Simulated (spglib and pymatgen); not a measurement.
Space group C2/m (No. 12); a = 14.608 Å, b = 3.398 Å, c = 13.620 Å, α = 90.00°, β = 104.82°, γ = 90.00°

```tsv
atom	site	symmetry	x	y	z
Ti	2c	2/m	0.5000	0.5000	0.5000
Ti	2b	2/m	0.0000	0.5000	0.0000
Ti	4i	m	0.4292	0.0000	0.3305
Ti	4i	m	0.3037	0.5000	0.1924
Ti	4i	m	0.2053	0.0000	0.2940
Ti	4i	m	0.3397	0.0000	0.5315
Ti	4i	m	0.0039	0.0000	0.1629
Ti	4i	m	0.1792	0.0000	0.0417
P	4i	m	0.1786	0.0000	0.6098
P	4i	m	0.3730	0.0000	0.1041
P	4i	m	0.1304	0.5000	0.1573
P	4i	m	0.0615	0.0000	0.3498
```

List the spots of the zero-order Laue zone for the beam along [211].

one of each Friedel pair, out to 0.75 1/Å (kinematic intensities, thin crystal, no double diffraction; above 0.5 % of the strongest):

```csv
hkl,g (1/Å),d (Å),I (%)
2 0 -4,0.301,3.327,11
1 -1 -1,0.308,3.251,1.2
1 1 -3,0.368,2.719,6.4
3 -1 -5,0.484,2.064,100
4 0 -8,0.601,1.664,0.8
2 -2 -2,0.615,1.625,0.6
2 2 -6,0.736,1.359,5.4
5 -1 -9,0.745,1.342,10
```

Coordinates from mp-1191079 of the Materials Project (computed, not measured). (spglib and pymatgen; tolerance 0.01 Å.)
